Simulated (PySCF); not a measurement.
Gas-phase reaction: 2 SiH3 = Si2H5 + H

Method: PySCF energies plus ideal-gas RRHO corrections (1 bar). † marks an energy on the PBE0/def2-TZVP geometry and frequencies; other levels use their own. CCSD(T) freezes the core. 6-31G* has spherical d functions here. Open shells (unrestricted): SiH3 (multiplicity 2), Si2H5 (multiplicity 2), H (multiplicity 2). B3LYP is the form with VWN-RPA correlation. Si2H5: computed as isolated molecules; such fragments, hydroxides, amides, oligomers or adducts are transient or little studied in the gas. CCSD(T) isn't extrapolated to the basis-set limit; its ΔH°(298 K) is 61.5 kJ in def2-SVP and 57.1 kJ in def2-TZVPP. The harmonic model lacks anharmonicity and excited electronic states, which grow with temperature; levels with a mode under 35 cm⁻¹ are left out. Internal rotation in Si2H5 is treated as a harmonic vibration of one conformer, which makes the entropy rough.

ΔH° and ΔS° at 298 K: B3LYP/6-31G* 67 kJ, -27 J/K; CCSD(T)/def2-TZVPP† 57 kJ, -27 J/K; HF/def2-TZVP† 61 kJ, -27 J/K.

Problem. With the heat capacities included, give log10 K (1 bar) at 500, 1400, 1600, 2000, 2500 K from B3LYP/6-31G*, CCSD(T)/def2-TZVPP†, HF/def2-TZVP†.

Solution. 
```tsv
T (K)	B3LYP/6-31G*	CCSD(T)/def2-TZVPP†	HF/def2-TZVP†
500	-8.3	-7.3	-7.7
1400	-3.2	-2.8	-3.0
1600	-2.8	-2.5	-2.6
2000	-2.2	-1.9	-2.0
2500	-1.7	-1.5	-1.5
```
